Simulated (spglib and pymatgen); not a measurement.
**H$_{4}$IN in Imm2**

Space group Imm2 (No. 44); a = 5.283 Å, b = 7.248 Å, c = 5.039 Å, α = β = γ = 90.00°

```csv
atom,site,symmetry,x,y,z
H,4c,.m.,0.1587,0.0000,0.8703
H,4d,m..,0.0000,0.1169,0.1049
I,2b,mm2,0.0000,0.5000,0.0100
N,2a,mm2,0.0000,0.0000,0.9907
```

Task: What layers does a cut along (110) meet, and what is the surface unit cell?

Result: Surface mesh 5.039 Å × 5.144 Å, angle 119.3°, area 22.60 Å². The stacking repeats (up to a lateral shift) every 4.269 Å. Layers (atoms within 0.1 Å grouped), per mesh:

```tsv
layer	height (Å)	atoms	gap to next (Å)
1	0.00	I	1.46
2	1.46	H	0.18
3	1.64	H	0.50
4	2.13	N	0.50
5	2.63	H	0.18
6	2.81	H	1.46
```

Structure: Materials Project mp-34381, relaxed with DFT. Worked out with spglib and pymatgen to 0.01 Å.
